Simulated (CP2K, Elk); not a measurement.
A CP2K input for a self-consistent single point of InP (P1, 2 atoms in the cell) (DFT PBE, GPW, DZVP-MOLOPT-SR-GTH basis, GTH-PBE potentials (GTH_POTENTIALS)):

```
&GLOBAL
  PROJECT scf
  RUN_TYPE ENERGY_FORCE
  PRINT_LEVEL MEDIUM
&END GLOBAL
&FORCE_EVAL
  METHOD Quickstep
  STRESS_TENSOR ANALYTICAL
  &DFT
    BASIS_SET_FILE_NAME BASIS_MOLOPT
    POTENTIAL_FILE_NAME GTH_POTENTIALS
    &QS
      METHOD GPW
      EPS_DEFAULT 1E-11
    &END QS
    &MGRID
      CUTOFF 500
      REL_CUTOFF 60
      NGRIDS 5
    &END MGRID
    &SCF
      SCF_GUESS ATOMIC
      EPS_SCF 1E-7
      MAX_SCF 100
      ADDED_MOS 4
      &DIAGONALIZATION
        ALGORITHM STANDARD
      &END DIAGONALIZATION
      &MIXING
        METHOD BROYDEN_MIXING
        ALPHA 0.3
        NBUFFER 8
        BETA 1
      &END MIXING
      &SMEAR ON
        METHOD FERMI_DIRAC
        ELECTRONIC_TEMPERATURE [K] 580.23
      &END SMEAR
    &END SCF
    &KPOINTS
      SCHEME MONKHORST-PACK 8 8 8
      GAMMA_CENTERED T
    &END KPOINTS
    &XC
      &XC_FUNCTIONAL PBE
      &END XC_FUNCTIONAL
    &END XC
    &PRINT
      &MO
        EIGENVALUES T
        OCCUPATION_NUMBERS T
        NDIGITS 8
        FILENAME mo
        &EACH
          QS_SCF 0
        &END EACH
        ADD_LAST NUMERIC
      &END MO
      &MULLIKEN ON
      &END MULLIKEN
    &END PRINT
  &END DFT
  &SUBSYS
    &CELL
      A 4.17472300 0.00000000 0.00000000
      B 2.08736200 3.61541600 0.00000000
      C 2.08736200 1.20513900 3.40864700
      PERIODIC XYZ
    &END CELL
    &COORD
      In      -0.00823464    -0.00285256    -0.00134982
      P        2.09559639     1.20799131     0.85351157
    &END COORD
    &KIND In
      BASIS_SET DZVP-MOLOPT-SR-GTH
      POTENTIAL GTH-PBE-q13
    &END KIND
    &KIND P
      BASIS_SET DZVP-MOLOPT-SR-GTH
      POTENTIAL GTH-PBE-q5
    &END KIND
  &END SUBSYS
  &PRINT
    &FORCES ON
    &END FORCES
    &STRESS_TENSOR ON
    &END STRESS_TENSOR
  &END PRINT
&END FORCE_EVAL
```

Problem. Translate this input to Elk.

Solution. One input that does it (others would too):

```
tasks
  0

xctype
  20

tforce
  .true.

rgkmax
  7.5

gmaxvr
  18.0

lmaxapw
  10

lmaxo
  8

nxlo
  2

lorbcnd
  .true.

lradstp
  2

nrmtscf
  2.0

rmtscf
  0.94

lmaxi
  4

stype
  3

swidth
  0.00183747

avec
    0.0000000000    5.5784242767    5.5784242767
    5.5784242767    0.0000000000    5.5784242767
    5.5784242767    5.5784242767    0.0000000000

sppath
  'species/'

atoms
  2   : nspecies
  'In.in'   : spfname
  1   : natoms; atposl, bfcmt below
  -0.0014460000  -0.0006570000  -0.0003960000    0.0 0.0 0.0
  'P.in'   : spfname
  1   : natoms; atposl, bfcmt below
  0.2514460000  0.2506570000  0.2503960000    0.0 0.0 0.0

ngridk
  8 8 8
```

Basis settings and potentials, where a program has them, do not carry over. This input uses DFT, PBE, all-electron FP-LAPW, Elk's shipped species files, APW+lo basis with extra local orbitals.

The starting cell comes from a database of computed structures (which also holds hypothetical and non-ambient phases and stackings), without a prior relaxation at this level. Its atoms were displaced at random from the sites of space group no. 216.
